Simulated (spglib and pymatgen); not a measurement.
Space group P4₂/nmc, origin choice 1 (No. 137); a = b = 9.059 Å, c = 12.732 Å, α = β = γ = 90.00°

| atom | site | symmetry | x | y | z |
|---|---|---|---|---|---|
| Cd | 8g | .m. | 0.0000 | 0.2430 | 0.3530 |
| Cd | 8g | .m. | 0.2858 | 0.0000 | 0.3810 |
| Cd | 8g | .m. | 0.2182 | 0.0000 | 0.1029 |
| As | 8f | ..2 | 0.2567 | 0.2567 | 0.0000 |
| As | 4d | 2mm. | 0.5000 | 0.0000 | 0.2402 |
| As | 4c | 2mm. | 0.0000 | 0.0000 | 0.2430 |

Q: Do the factor-group analysis of the Γ-point phonons.

A: Point group 4/mmm, 40 atoms in the primitive cell, 120 modes. Γ = 9A1g + 5A2g + 10B1g + 4B2g + 16Eg + 4A1u + 10A2u + 5B1u + 9B2u + 16Eu. Acoustic: A2u + Eu. IR active: 9A2u + 15Eu. Raman active: 9A1g + 10B1g + 4B2g + 16Eg. Silent: 5A2g + 4A1u + 5B1u + 9B2u. (Labels as in phonopy's character tables, standard setting.)

The structure is the DFT-relaxed one (GGA, GGA+U or r2SCAN) of Materials Project entry mp-1372. By spglib and pymatgen, symprec 0.01 Å.
